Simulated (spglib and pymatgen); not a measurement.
```cif
data_Gd2Ir2Si6
_chemical_formula_sum 'Gd2 Si6 Ir2'
_space_group_name_H-M_alt 'I4mm'
_space_group_IT_number 107
_space_group_name_Hall 'I 4 -2'
_cell_length_a 4.21171
_cell_length_b 4.21171
_cell_length_c 9.82700
_cell_angle_alpha 90.000
_cell_angle_beta 90.000
_cell_angle_gamma 90.000
loop_
_atom_site_label
_atom_site_type_symbol
_atom_site_symmetry_multiplicity
_atom_site_Wyckoff_symbol
_atom_site_fract_x
_atom_site_fract_y
_atom_site_fract_z
_atom_site_occupancy
Gd1 Gd 2 a 0.00000 0.00000 0.00066 1
Si1 Si 2 a 0.00000 0.00000 0.58482 1
Si2 Si 4 b 0.00000 0.50000 0.23494 1
Ir1 Ir 2 a 0.00000 0.00000 0.34615 1
```

Do the factor-group analysis of the Γ-point phonons.

Point group 4mm, 5 atoms in the primitive cell, 15 modes. Γ = 4A1 + B1 + 5E. Acoustic: A1 + E. IR active: 3A1 + 4E. Raman active: 3A1 + B1 + 4E. Silent: none. (Labels as in phonopy's character tables, standard setting.)

Structure: Materials Project mp-1069477, relaxed with DFT. (spglib and pymatgen; tolerance 0.01 Å.)
